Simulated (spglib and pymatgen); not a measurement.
Space group P4/mbm (No. 127); a = b = 9.2812 Å, c = 3.1704 Å, α = β = γ = 90.00°

```
atom  site  symmetry       x       y       z
----  ----  --------  ------  ------  ------
Sc      4g      m.2m  0.1749  0.3251  0.0000
Ge      2a     4/m..  0.0000  0.0000  0.0000
B       4g      m.2m  0.3753  0.1247  0.0000
Ir      8j       m..  0.2153  0.0719  0.5000
Ir      2c      m.mm  0.0000  0.5000  0.5000
```

### Question
List all atoms of the conventional cell.

### Answer
20 atoms, in fractional coordinates:

```csv
atom,x,y,z
Sc,0.1749,0.3251,0.0000
Sc,0.3251,0.8251,0.0000
Sc,0.6749,0.1749,0.0000
Sc,0.8251,0.6749,0.0000
Ge,0.0000,0.0000,0.0000
Ge,0.5000,0.5000,0.0000
B,0.1247,0.6247,0.0000
B,0.3753,0.1247,0.0000
B,0.6247,0.8753,0.0000
B,0.8753,0.3753,0.0000
Ir,0.0719,0.7847,0.5000
Ir,0.2153,0.0719,0.5000
Ir,0.2847,0.5719,0.5000
Ir,0.4281,0.2847,0.5000
Ir,0.5719,0.7153,0.5000
Ir,0.7153,0.4281,0.5000
Ir,0.7847,0.9281,0.5000
Ir,0.9281,0.2153,0.5000
Ir,0.0000,0.5000,0.5000
Ir,0.5000,0.0000,0.5000
```

The structure is the DFT-relaxed one (GGA, GGA+U or r2SCAN) of Materials Project entry mp-1208986. Worked out with spglib and pymatgen to 0.01 Å.
